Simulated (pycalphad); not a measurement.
CALPHAD calculation (pycalphad, COST 507 light-alloy database (1999)), 1 atm. The data set is of 1999 and partly superseded. Amounts are mole fractions of atoms.

Give the equilibrium state of Sn-3.1Zn (wt.%) at 480 K.

liquid, fraction 0.541, with 5.6 Zn wt.%; bct (Sn), fraction 0.459, with 0.24 Zn wt.%.

Give the equilibrium state of Sn-3.1Zn (wt.%) at 340 K.

bct (Sn), fraction 0.947, with 0.12 Zn wt.%; hcp (Zn), fraction 0.053, with >99.99 Zn wt.%.
